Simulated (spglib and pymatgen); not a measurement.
**Ba$_{2}$Ho(CuO$_{2}$)$_{3}$ in P4/mmm**

Space group P4/mmm (No. 123); a = b = 3.8810 Å, c = 12.1272 Å, α = β = γ = 90.00°

| atom | site | symmetry | x | y | z |
|---|---|---|---|---|---|
| Ba | 2h | 4mm | 0.5000 | 0.5000 | 0.1962 |
| Ho | 1d | 4/mmm | 0.5000 | 0.5000 | 0.5000 |
| Cu | 2g | 4mm | 0.0000 | 0.0000 | 0.3661 |
| Cu | 1a | 4/mmm | 0.0000 | 0.0000 | 0.0000 |
| O | 4i | 2mm. | 0.0000 | 0.5000 | 0.3808 |
| O | 2g | 4mm | 0.0000 | 0.0000 | 0.1495 |

Question: Generate every atomic position in the conventional cell.

Answer: 12 atoms, in fractional coordinates:

| atom | x | y | z |
|---|---|---|---|
| Ba | 0.5000 | 0.5000 | 0.1962 |
| Ba | 0.5000 | 0.5000 | 0.8038 |
| Ho | 0.5000 | 0.5000 | 0.5000 |
| Cu | 0.0000 | 0.0000 | 0.3661 |
| Cu | 0.0000 | 0.0000 | 0.6339 |
| Cu | 0.0000 | 0.0000 | 0.0000 |
| O | 0.0000 | 0.5000 | 0.3808 |
| O | 0.0000 | 0.5000 | 0.6192 |
| O | 0.5000 | 0.0000 | 0.3808 |
| O | 0.5000 | 0.0000 | 0.6192 |
| O | 0.0000 | 0.0000 | 0.1495 |
| O | 0.0000 | 0.0000 | 0.8505 |

Coordinates from mp-616166 of the Materials Project (computed, not measured). By spglib and pymatgen, symprec 0.01 Å.
